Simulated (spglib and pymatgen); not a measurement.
Total pair distribution g(r) of the ideal crystal, all pairs weighted alike, broadened by a Gaussian of σ = 0.08 Å:

```json
[
 {"r (Å)": "1.7", "g(r)": "0.00"},
 {"r (Å)": "1.8", "g(r)": "0.01"},
 {"r (Å)": "1.9", "g(r)": "0.35"},
 {"r (Å)": "2.0", "g(r)": "2.22"},
 {"r (Å)": "2.1", "g(r)": "2.92"},
 {"r (Å)": "2.2", "g(r)": "0.81"},
 {"r (Å)": "2.3", "g(r)": "0.05"},
 {"r (Å)": "2.4", "g(r)": "0.00"},
 {"r (Å)": "2.5", "g(r)": "0.00"},
 {"r (Å)": "2.6", "g(r)": "0.00"},
 {"r (Å)": "2.7", "g(r)": "0.11"},
 {"r (Å)": "2.8", "g(r)": "1.74"},
 {"r (Å)": "2.9", "g(r)": "5.94"},
 {"r (Å)": "3.0", "g(r)": "4.25"},
 {"r (Å)": "3.1", "g(r)": "0.64"},
 {"r (Å)": "3.2", "g(r)": "0.02"},
 {"r (Å)": "3.3", "g(r)": "0.00"},
 {"r (Å)": "3.4", "g(r)": "0.09"},
 {"r (Å)": "3.5", "g(r)": "0.76"},
 {"r (Å)": "3.6", "g(r)": "1.39"},
 {"r (Å)": "3.7", "g(r)": "0.53"},
 {"r (Å)": "3.8", "g(r)": "0.04"},
 {"r (Å)": "3.9", "g(r)": "0.02"},
 {"r (Å)": "4.0", "g(r)": "0.39"},
 {"r (Å)": "4.1", "g(r)": "1.69"},
 {"r (Å)": "4.2", "g(r)": "1.56"},
 {"r (Å)": "4.3", "g(r)": "0.30"},
 {"r (Å)": "4.4", "g(r)": "0.05"},
 {"r (Å)": "4.5", "g(r)": "0.61"},
 {"r (Å)": "4.6", "g(r)": "2.30"},
 {"r (Å)": "4.7", "g(r)": "1.81"},
 {"r (Å)": "4.8", "g(r)": "0.31"},
 {"r (Å)": "4.9", "g(r)": "0.37"},
 {"r (Å)": "5.0", "g(r)": "2.64"},
 {"r (Å)": "5.1", "g(r)": "4.05"},
 {"r (Å)": "5.2", "g(r)": "1.31"},
 {"r (Å)": "5.3", "g(r)": "0.09"},
 {"r (Å)": "5.4", "g(r)": "0.00"},
 {"r (Å)": "5.5", "g(r)": "0.00"},
 {"r (Å)": "5.6", "g(r)": "0.01"},
 {"r (Å)": "5.7", "g(r)": "0.24"},
 {"r (Å)": "5.8", "g(r)": "1.44"},
 {"r (Å)": "5.9", "g(r)": "1.78"},
 {"r (Å)": "6.0", "g(r)": "0.50"}
]
```

Problem. Pick the candidate that matches the pair distribution.
A) Dy(SiRh)2, I4/mmm (No. 139), a = b = 4.0366 Å, c = 9.9395 Å, α = β = γ = 90.00°
B) Dy(GeRh)2, I4/mmm (No. 139), a = b = 4.1033 Å, c = 10.2946 Å, α = β = γ = 90.00°
C) DySi2Rh3, P6/mmm (No. 191), a = b = 5.4834 Å, c = 3.6491 Å, α = β = 90.00°, γ = 120.00°
D) DyRh3C, Pm-3m (No. 221), a = b = c = 4.1478 Å, α = β = γ = 90.00°

Solution. D, DyRh3C, Pm-3m (No. 221), a = b = c = 4.1478 Å, α = β = γ = 90.00°

Other candidates: DySi2Rh3, DFT-relaxed, Materials Project mp-30621; Dy(GeRh)2, DFT-relaxed, Materials Project mp-4337; Dy(SiRh)2, DFT-relaxed, Materials Project mp-2893.

Structure: Materials Project mp-15856, relaxed with DFT. (spglib and pymatgen; tolerance 0.01 Å.)
